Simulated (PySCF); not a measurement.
C7H11O2 (SMILES CC(C)(C)C(O)=C[C]=O), doublet, at a GFN2-xTB geometry. Base run: B3LYP/6-31G in PySCF.

PySCF was given this input:
```python
from pyscf import gto, scf, dft

mol = gto.M(
    atom='''
C    -2.169521   -0.963712    0.075695
C    -1.254400    0.272222    0.182964
C    -1.543277    1.003343    1.508990
C    -1.582991    1.219109   -0.972531
C     0.185263   -0.165185    0.153116
O     0.639580   -1.021800    1.136986
C     1.134834    0.216234   -0.804532
C     2.399378   -0.179818   -0.823371
O     3.523179   -0.503356   -0.879609
H    -3.213380   -0.659103    0.098428
H    -1.981305   -1.488506   -0.858196
H    -2.005723   -1.661060    0.895432
H    -0.906930    1.880847    1.598645
H    -1.363688    0.364463    2.371981
H    -2.582271    1.323462    1.540239
H    -1.423684    0.732503   -1.931595
H    -0.975879    2.119554   -0.921868
H    -2.628438    1.513992   -0.914158
H    -0.083618   -1.220813    1.740401
H     0.847123    0.882749   -1.600307
''',
    basis='6-31g',
    charge=0,
    spin=1,
    verbose=4,
)

mf = dft.UKS(mol)
mf.xc = 'b3lyp'
mf.kernel()
```

Variants of this job, named by their change:

```json
[
 {"change": "base", "ΔE vs base (mEh)": "0.000", "fitting functions": "-", "dipole (D)": "4.13", "outcome": "converged"},
 {"change": "only_dfj = on; auxbasis = def2-universal-jfit", "ΔE vs base (mEh)": "-0.265", "fitting functions": "562", "dipole (D)": "4.13", "outcome": "converged"},
 {"change": "auxbasis = cc-pvtz-ri", "ΔE vs base (mEh)": "-0.607", "fitting functions": "1059", "dipole (D)": "4.13", "outcome": "converged"},
 {"change": "auxbasis = cc-pvdz-jkfit", "ΔE vs base (mEh)": "-0.104", "fitting functions": "883", "dipole (D)": "4.13", "outcome": "converged"},
 {"change": "auxbasis = even-tempered beta=3.0", "ΔE vs base (mEh)": "-13.332", "fitting functions": "507", "dipole (D)": "4.17", "outcome": "converged"},
 {"change": "auxbasis = cc-pvqz-jkfit", "ΔE vs base (mEh)": "-0.044", "fitting functions": "1515", "dipole (D)": "4.13", "outcome": "converged"},
 {"change": "exchange = seminumerical (SGX) (with mf = sgx.sgx_fit(mf, auxbasis='def2-universal-jfit'); with mf.with_df.dfj = True)", "ΔE vs base (mEh)": "-", "fitting functions": "-", "dipole (D)": "-", "outcome": "cut at the time limit"},
 {"change": "auxbasis = def2-universal-jkfit", "ΔE vs base (mEh)": "-0.093", "fitting functions": "877", "dipole (D)": "4.13", "outcome": "converged"},
 {"change": "auxbasis = even-tempered beta=2.0", "ΔE vs base (mEh)": "-8.711", "fitting functions": "758", "dipole (D)": "4.16", "outcome": "converged"},
 {"change": "auxbasis = even-tempered beta=1.6", "ΔE vs base (mEh)": "-7.357", "fitting functions": "1122", "dipole (D)": "4.16", "outcome": "converged"}
]
```

A fitting set is made for a task (jfit for Coulomb, jkfit for Coulomb and exchange, ri for correlation) and for a family of orbital bases.

Open shells are given as the SCF converged; they aren't shown to be the lowest states, and a large step between rows can be another state.
